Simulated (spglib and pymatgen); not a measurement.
## Cs2KLaCl6 structure problem

Space group Fm-3m (No. 225); a = 11.6235 Å, b = 11.6235 Å, c = 11.6235 Å, α = 90.00°, β = 90.00°, γ = 90.00°

```
atom  site  symmetry       x       y       z
----  ----  --------  ------  ------  ------
K       4b      m-3m  0.5000  0.5000  0.5000
Cs      8c      -43m  0.2500  0.2500  0.2500
La      4a      m-3m  0.0000  0.0000  0.0000
Cl     24e      4m.m  0.0000  0.0000  0.2389
```

### Question
With the formal charges Cs +1, K +1, La +3, Cl -1, give the electrostatic site potentials and the Ewald energy per formula unit.

### Answer
Ewald energy -67.76 eV per Cs2KLaCl6 (-6538 kJ/mol). Potentials: K (4b) -10.05 V, Cs (8c) -6.67 V, La (4a) -20.75 V, Cl (24e) 8.32 V (zero of potential: the cell average). This is the point-charge term alone, without repulsion, polarisation or covalency.

Structure: Materials Project mp-1113044, relaxed with DFT. Worked out with spglib and pymatgen to 0.01 Å.
